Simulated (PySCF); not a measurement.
Gas-phase reaction: 4 F2 + 3 C4H8 (cyclic) ⇌ 2 CH2FCF3 + 2 C4H10 (n-butane)

Method: PySCF energies plus ideal-gas RRHO corrections (1 bar). S°(298 K) at PBE0/def2-TZVP differs from the NASA 1993 table for C4H10 (n-butane) (-9 J/mol/K); whether the harmonic model or the table's entry is off was not settled. † marks an energy on the PBE0/def2-TZVP geometry and frequencies; other levels use their own. CCSD(T) freezes the core. 6-31G* has spherical d functions here. All species are closed-shell singlets. B3LYP is the form with VWN-RPA correlation. CCSD(T) isn't extrapolated to the basis-set limit. The harmonic model lacks anharmonicity and excited electronic states, which grow with temperature; levels with a mode under 35 cm⁻¹ are left out. Internal rotation in CH2FCF3, C4H10 (n-butane) is treated as a harmonic vibration of one conformer, which makes the entropy rough.

ΔH° and ΔS° at 298 K: B3LYP/6-31G* -2147 kJ, -366 J/K; CCSD(T)/def2-SVP† -2167 kJ, -364 J/K; HF/def2-TZVP† -2403 kJ, -364 J/K.

With the heat capacities included, give log10 K (1 bar) at 500, 600, 1200, 1800, 2500 K from B3LYP/6-31G*, CCSD(T)/def2-SVP†, HF/def2-TZVP†.


| T (K) | B3LYP/6-31G* | CCSD(T)/def2-SVP† | HF/def2-TZVP† |
|---|---|---|---|
| 500 | 205.3 | 207.5 | 232.1 |
| 600 | 168.0 | 169.9 | 190.4 |
| 1200 | 75.0 | 76.0 | 86.3 |
| 1800 | 44.2 | 45.0 | 51.8 |
| 2500 | 27.1 | 27.8 | 32.7 |
